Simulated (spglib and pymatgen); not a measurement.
Space group P-3 (No. 147); a = b = 5.345 Å, c = 7.963 Å, α = β = 90.00°, γ = 120.00°

```json
[
 {"atom": "Ba", "site": "1a", "symmetry": "-3..", "x": "0.0000", "y": "0.0000", "z": "0.0000"},
 {"atom": "Al", "site": "2d", "symmetry": "3..", "x": "0.3333", "y": "0.6667", "z": "0.2969"},
 {"atom": "Si", "site": "2d", "symmetry": "3..", "x": "0.6667", "y": "0.3333", "z": "0.2865"},
 {"atom": "O", "site": "2d", "symmetry": "3..", "x": "0.6667", "y": "0.3333", "z": "0.4874"},
 {"atom": "O", "site": "6g", "symmetry": "1", "x": "0.4376", "y": "0.0112", "z": "0.2096"}
]
```

Problem. Expand the sites to the full conventional cell.

Solution. 13 atoms, in fractional coordinates:

```json
[
 {"atom": "Ba", "x": "0.0000", "y": "0.0000", "z": "0.0000"},
 {"atom": "Al", "x": "0.3333", "y": "0.6667", "z": "0.2969"},
 {"atom": "Al", "x": "0.6667", "y": "0.3333", "z": "0.7031"},
 {"atom": "Si", "x": "0.3333", "y": "0.6667", "z": "0.7135"},
 {"atom": "Si", "x": "0.6667", "y": "0.3333", "z": "0.2865"},
 {"atom": "O", "x": "0.3333", "y": "0.6667", "z": "0.5126"},
 {"atom": "O", "x": "0.6667", "y": "0.3333", "z": "0.4874"},
 {"atom": "O", "x": "0.0112", "y": "0.5736", "z": "0.7904"},
 {"atom": "O", "x": "0.4264", "y": "0.4376", "z": "0.7904"},
 {"atom": "O", "x": "0.4376", "y": "0.0112", "z": "0.2096"},
 {"atom": "O", "x": "0.5624", "y": "0.9888", "z": "0.7904"},
 {"atom": "O", "x": "0.5736", "y": "0.5624", "z": "0.2096"},
 {"atom": "O", "x": "0.9888", "y": "0.4264", "z": "0.2096"}
]
```

Structure: Materials Project mp-1019535, relaxed with DFT. Analysis: spglib and pymatgen, 0.01 Å.
